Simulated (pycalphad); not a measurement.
Computed with pycalphad from the COST 507 light-alloy database (1999), at 1 atm. The database dates from 1999; later assessments differ in places, in temperatures and in the compounds included. Phase fractions are per mole of atoms. Kinetics are ignored, which matters at the lower temperatures.

### Question
Give the equilibrium state of Cu-53.63Cr (wt.%) at 327 °C.

### Answer
bcc, fraction 0.586, with >99.99 Cr wt.%; fcc, fraction 0.414, with <0.01 Cr wt.%.

### Question
Give the equilibrium state of Cu-53.63Cr (wt.%) at 1177 °C.

### Answer
```
T = 1450.00 K, P = 101325 Pa, N = 1 mol of atoms
G = -70958 J/mol, H = 40389 J/mol, S = 76.79 J/(mol K)  (SER reference)
chemical potentials (J/mol): Cu -79452, Cr -64950
phase             fraction      x(Cu)      x(Cr)
BCC_A2              0.5727    4.7e-08     1.0000
LIQUID              0.4273     0.9695     0.0305
```

BCC_A2 is bcc.
